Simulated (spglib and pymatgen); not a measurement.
Space group P-4m2 (No. 115); a = b = 3.908 Å, c = 8.680 Å, α = β = γ = 90.00°

```csv
atom,site,symmetry,x,y,z
Hf,2g,2mm.,0.0000,0.5000,0.2601
Ga,1b,-4m2,0.5000,0.5000,0.0000
Sb,2g,2mm.,0.5000,0.0000,0.3835
Sb,1a,-4m2,0.0000,0.0000,0.0000
```

The cell is strained by +3 % along [111]; perpendicular directions and fractional coordinates are kept.

**Question.** Which space group has the crystal after this change?

**Answer.** Monoclinic, point group 2 (order 2, from 8), Pearson symbol mS12. (No energy is implied.) Sites in one of the equivalent settings:

Space group C2 (No. 5); a = 5.574 Å, b = 5.526 Å, c = 8.866 Å, α = γ = 90.00°, β = 91.53°

| atom | site | symmetry | x | y | z |
|---|---|---|---|---|---|
| Hf | 4c | 1 | 0.2500 | 0.2500 | 0.2601 |
| Ga | 2a | 2 | 0.0000 | 0.5000 | 0.0000 |
| Sb | 4c | 1 | 0.2500 | 0.2500 | 0.6165 |
| Sb | 2a | 2 | 0.0000 | 0.0000 | 0.0000 |

Coordinates from mp-1018709 of the Materials Project (computed, not measured). By spglib and pymatgen, symprec 0.01 Å.
